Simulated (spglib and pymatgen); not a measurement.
Film: Eu(AgGe)2, I4/mmm (No. 139), a = b = 4.3700 Å, c = 10.8960 Å, α = β = γ = 90.00°.

Substrate: MgO, Fm-3m (No. 225), a = b = c = 4.1940 Å, α = β = γ = 90.00°; face (111).

Find a small coincidence cell for low-index faces of Eu(AgGe)2 on MgO (111), and its misfit.

One answer among several that fit: lattice matching after Zur and McGill, cells up to 250 Å², about 3 % in length and 1 % in angle, strain as put on the film; geometry alone, chemistry at the interface ignored.

```json
[
 {"film face": "(001)", "film meshes": "6", "substrate meshes": "15", "area (Å²)": "114.2", "side 1 (Å)": "8.90", "side 2 (Å)": "13.59", "angle (°)": "70.9", "strain 1 (%)": "+1.8", "strain 2 (%)": "-1.7"},
 {"film face": "(100)", "film meshes": "none", "substrate meshes": "–", "area (Å²)": "–", "side 1 (Å)": "–", "side 2 (Å)": "–", "angle (°)": "–", "strain 1 (%)": "–", "strain 2 (%)": "–"},
 {"film face": "(110)", "film meshes": "6", "substrate meshes": "26", "area (Å²)": "198.0", "side 1 (Å)": "10.69", "side 2 (Å)": "18.52", "angle (°)": "90.0", "strain 1 (%)": "-1.9", "strain 2 (%)": "-0.1"},
 {"film face": "(101)", "film meshes": "7", "substrate meshes": "24", "area (Å²)": "182.8", "side 1 (Å)": "11.86", "side 2 (Å)": "16.51", "angle (°)": "68.9", "strain 1 (%)": "+1.0", "strain 2 (%)": "+0.8"}
]
```

MgO: Coordinates from mp-1265 of the Materials Project (computed, not measured).

The structure is the DFT-relaxed one (GGA, GGA+U or r2SCAN) of Materials Project entry mp-1206337. By spglib and pymatgen, symprec 0.01 Å.
